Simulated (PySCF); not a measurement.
Gas-phase reaction: Ga2H6 + 2 CCl2 + 2 Ga(CH3)3 = 4 Ga(CH3)2Cl

Energies from PySCF, thermal terms from the rigid-rotor harmonic-oscillator model, ideal gas at 1 bar. † marks an energy on the PBE0/def2-TZVP geometry and frequencies; other levels use their own. 6-31G* has spherical d functions here. All species are closed-shell singlets. B3LYP is the form with VWN-RPA correlation. Ga: all electrons, no relativistic terms. Ga2H6, Ga(CH3)2Cl: computed as isolated molecules; such fragments, hydroxides, amides, oligomers or adducts are transient or little studied in the gas.

```csv
level,"ΔH°(298 K), kJ"
B3LYP/6-31G*,-1359
HF/6-31G*,-1430
PBE/def2-SVP,___
PBE0/def2-QZVP†,___
LDA/def2-TZVP†,-1305
ωB97M-V/def2-TZVP†,___
```

Q: Complete the blanks.

A: 
- PBE/def2-SVP, ΔH°(298 K), kJ: -1311
- PBE0/def2-QZVP†, ΔH°(298 K), kJ: -1340
- ωB97M-V/def2-TZVP†, ΔH°(298 K), kJ: -1329
